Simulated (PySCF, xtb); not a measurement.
Sb(F)(TeH)2 (FH₂SbTe₂), SMILES [F][Sb]([TeH])[TeH].

Harmonic wavenumbers (cm⁻¹) from GFN2-xTB (xtb) at its own minimum, in rising order: 52, 102, 108, 126, 163, 204, 216, 370, 534, 578, 1939, 1945.

Q: What does PBE-D3(BJ)/def2-SVP in PySCF give at its own minimum? (The exact figures need the calculation; the answer reports its results.)

A: 47, 97, 113, 153, 158, 191, 197, 487, 553, 574, 2042, 2045. Paired by order, the mean absolute difference is 35 cm⁻¹ and the zero-point energies are 9.1 and 9.5 kcal/mol.
